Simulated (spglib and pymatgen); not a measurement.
```cif
data_Al2Si4Yb4
_chemical_formula_sum 'Yb4 Al2 Si4'
_space_group_name_H-M_alt 'P4/mbm'
_space_group_IT_number 127
_space_group_name_Hall '-P 4 2ab'
_cell_length_a 6.82303
_cell_length_b 6.82303
_cell_length_c 4.58687
_cell_angle_alpha 90.000
_cell_angle_beta 90.000
_cell_angle_gamma 90.000
loop_
_atom_site_label
_atom_site_type_symbol
_atom_site_symmetry_multiplicity
_atom_site_Wyckoff_symbol
_atom_site_fract_x
_atom_site_fract_y
_atom_site_fract_z
_atom_site_occupancy
Yb1 Yb 4 h 0.17467 0.32533 0.50000 1
Al1 Al 2 a 0.00000 0.00000 0.00000 1
Si1 Si 4 g 0.37621 0.12379 0.00000 1
```

What layers does a cut along (100) meet, and what is the surface unit cell?

Surface mesh 4.587 Å × 6.823 Å, angle 90.0°, area 31.30 Å². The stacking repeats (up to a lateral shift) every 6.823 Å. Layers (atoms within 0.1 Å grouped), per mesh:

```
layer  height (Å)  atoms  gap to next (Å)
-----  ----------  -----  ---------------
1            0.00     Yb             0.35
2            0.35     Si             0.84
3            1.19     Al             0.84
4            2.04     Si             0.35
5            2.38     Yb             1.03
6            3.41     Yb             0.35
7            3.76     Si             0.84
8            4.60     Al             0.84
9            5.45     Si             0.35
10           5.80     Yb             1.03
```

Structure: Materials Project mp-10532, relaxed with DFT. By spglib and pymatgen, symprec 0.01 Å.
